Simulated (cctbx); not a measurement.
**Resonant diffraction in VMoO3**

Space group Pm-3m (no. 221), a = 3.7410 Å, b = 3.7410 Å, c = 3.7410 Å, α = 90.00°, β = 90.00°, γ = 90.00°.

```csv
atom,mult.,x,y,z,Ueq (Å²)
Mo1,1,0,0,0,0.0108
V1,1,1/2,1/2,1/2,0.0157
O1,3,1/2,0,1/2,0.0134
```

The model was made for the exercise: a known structure type with other elements put in, its volume estimated, not relaxed; displacement parameters are assumed.

Calculated with cctbx: free-atom f′ and f″ from the Sasaki tables, no fine structure; amplitudes in electrons.

| E (eV) | F 3 0 0 | F 0 1 2 | F 0 0 2 | F 0 2 2 |
| --- | --- | --- | --- | --- |
| 4865 | 11.9 | 12.7 | 53.1 | 39.6 |
| 5215 | 12.4 | 13.3 | 52.3 | 38.9 |
| 5345 | 12.9 | 13.9 | 51.7 | 38.3 |
| 5405 | 13.5 | 14.5 | 51.0 | 37.7 |
| 5435 | 14.0 | 15.1 | 50.4 | 37.1 |
| 5450 | 14.6 | 15.7 | 49.7 | 36.5 |
| 5457 | 15.2 | 16.3 | 49.1 | 35.9 |
| 5461 | 15.7 | 16.9 | 48.4 | 35.3 |
| 5469 | 15.4 | 16.6 | 48.7 | 35.7 |
| 5473 | 14.7 | 15.8 | 49.4 | 36.4 |
| 5480 | 14.1 | 15.2 | 50.1 | 37.0 |
| 5495 | 13.4 | 14.4 | 50.9 | 37.7 |
| 5525 | 12.8 | 13.7 | 51.6 | 38.3 |
| 5615 | 11.9 | 12.7 | 52.6 | 39.2 |
| 5865 | 10.9 | 11.7 | 53.5 | 40.1 |

**Question.** Which edge is crossed, and why do the reflections move as they do?

The K edge of V. The edge is at 5465 eV. f′ of V falls from -3.6 e at 5345 eV to -7.2 e at 4 eV below it, and f″ steps from 0.45 to 3.99 e across it. Over that approach |F| changes by +22 % (3 0 0), +22 % (0 1 2), -6 % (0 0 2) and -8 % (0 2 2): a reflection falls where V scatters in phase with the total and rises where it scatters against it; it hardly moves where the V term is small or cancels by symmetry. Above the edge the larger f″ enters the imaginary part, where it can add to or cancel the other atoms' f″. The structure is centrosymmetric, so Friedel mates stay equal.

Cost of the run (cctbx, resonant scattering, VMoO3): 0.45 s of wall time on 1 thread of Arm Neoverse N1, shared host.

[Logs are printed without paths, hosts, clocks, repeated set-up lines and the standing remarks that a program may print on its own settings, such as how far it seeks lower states.]
